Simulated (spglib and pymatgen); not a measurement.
**Li14P2(N2O)3: a form to analyse**

Space group P-3 (No. 147); a = 5.6986 Å, b = 5.6986 Å, c = 8.0720 Å, α = 90.00°, β = 90.00°, γ = 120.00°

```
atom  site  symmetry       x       y       z
----  ----  --------  ------  ------  ------
Li      6g         1  0.3784  0.0827  0.0910
Li      6g         1  0.0429  0.3527  0.5892
Li      2c       3..  0.0000  0.0000  0.2497
P       2d       3..  0.3333  0.6667  0.2259
N       6g         1  0.3056  0.3768  0.1742
O       2d       3..  0.3333  0.6667  0.4463
O       1b      -3..  0.0000  0.0000  0.5000
```

Primitive lattice vectors (Å):
```
 5.6986   0.0000   0.0000
-2.8493   4.9352   0.0000
 0.0000   0.0000   8.0720
```

Problem. Compute the reciprocal basis b1, b2, b3 (a_i·b_j = 2π δ_ij).

Solution. rows in 1/Å:
```
1.1026  0.6366  0.0000
0.0000  1.2731  0.0000
0.0000  0.0000  0.7784
```

Zone volume 1.093 Å⁻³.

Problem. Reduce the Γ-centred 12×12×4 Monkhorst–Pack mesh by symmetry and time reversal: how many points are left?

Solution. 102 of 576.

Structure: Materials Project mp-1020011, relaxed with DFT. By spglib and pymatgen, symprec 0.01 Å.
